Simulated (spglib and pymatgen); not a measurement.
Simulated powder pattern, Cu Kα, λ = 1.54184 Å (kinematic, ideal powder, no thermal factors, no anomalous dispersion; the 14 strongest lines at most, above 1 %, up to 2θ = 90°):

```csv
2θ (°),I/Imax (%)
21.29,12
24.84,32
31.89,8.6
38.66,100
39.55,9.7
43.36,18
45.72,31
52.73,8.6
62.02,5.3
64.83,22
66.65,10
76.41,14
79.80,26
82.91,12
```

Question: To which candidate does the pattern belong?
(A) LiMg, P4/mmm (No. 123), a = b = 3.3782 Å, c = 3.5526 Å, α = β = γ = 90.00°
(B) ZrAu4, Pnma (No. 62), a = 5.0794 Å, b = 4.9308 Å, c = 14.4529 Å, α = β = γ = 90.00°
(C) LiAu3, I4/mmm (No. 139), a = b = 3.9688 Å, c = 8.3477 Å, α = β = γ = 90.00°
(D) Li2Ga7, Cm (No. 8), a = 12.1407 Å, b = 8.3754 Å, c = 7.3616 Å, α = γ = 90.00°, β = 115.28°

Answer: C, LiAu3, I4/mmm (No. 139), a = b = 3.9688 Å, c = 8.3477 Å, α = β = γ = 90.00°

Other candidates: Li2Ga7, DFT-relaxed, Materials Project mp-1222769; ZrAu4, DFT-relaxed, Materials Project mp-17813; LiMg, DFT-relaxed, Materials Project mp-1094673.

Structure: Materials Project mp-975909, relaxed with DFT. By spglib and pymatgen, symprec 0.01 Å.
